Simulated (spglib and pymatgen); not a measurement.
Given:

```
CELL_PARAMETERS angstrom
      5.78953     0.00000     0.00000
      0.00000    20.53046     0.00000
      0.00000     0.00000     5.77156
ATOMIC_POSITIONS crystal
  Ce 0.48752 0.88578 0.75000
  Ce 0.51248 0.11422 0.25000
  Ce 0.48752 0.61422 0.25000
  Ce 0.51248 0.38578 0.75000
  Ce 0.98900 0.61023 0.75000
  Ce 0.01100 0.38977 0.25000
  Ce 0.98900 0.88977 0.25000
  Ce 0.01100 0.11023 0.75000
  Ag 0.73741 0.75000 0.50000
  Ag 0.26259 0.25000 0.50000
  Ag 0.26259 0.25000 0.00000
  Ag 0.73741 0.75000 0.00000
  Ag 0.23527 0.75000 0.50000
  Ag 0.76473 0.25000 0.50000
  Ag 0.76473 0.25000 0.00000
  Ag 0.23527 0.75000 0.00000
  As 0.98746 0.65751 0.25000
  As 0.01254 0.34249 0.75000
  As 0.98746 0.84249 0.75000
  As 0.01254 0.15751 0.25000
  As 0.51188 0.15809 0.75000
  As 0.48812 0.84191 0.25000
  As 0.51188 0.34191 0.25000
  As 0.48812 0.65809 0.75000
  As 0.73128 0.99970 0.99138
  As 0.26872 0.00030 0.00862
  As 0.26872 0.00030 0.49138
  As 0.73128 0.99970 0.50862
  As 0.73128 0.50030 0.00862
  As 0.26872 0.49970 0.99138
  As 0.26872 0.49970 0.50862
  As 0.73128 0.50030 0.49138
```

Problem. Find the space group, the conventional cell and the occupied Wyckoff positions.

Solution. Orthorhombic, point group mmm, Pearson symbol oP32; the primitive cell holds 32 atoms. Sites, in one of the equivalent choices of origin:

Space group Pbcm (No. 57); a = 5.790 Å, b = 20.530 Å, c = 5.772 Å, α = β = γ = 90.00°

```
atom  site  symmetry       x       y       z
----  ----  --------  ------  ------  ------
Ce      4d       ..m  0.5125  0.1142  0.2500
Ce      4d       ..m  0.0110  0.3898  0.2500
Ag      4c       2..  0.2626  0.2500  0.0000
Ag      4c       2..  0.2353  0.7500  0.0000
As      4d       ..m  0.0125  0.1575  0.2500
As      4d       ..m  0.5119  0.3419  0.2500
As      8e         1  0.2687  0.0003  0.0086
```

The structure is the DFT-relaxed one (GGA, GGA+U or r2SCAN) of Materials Project entry mp-672195. Worked out with spglib and pymatgen to 0.01 Å.
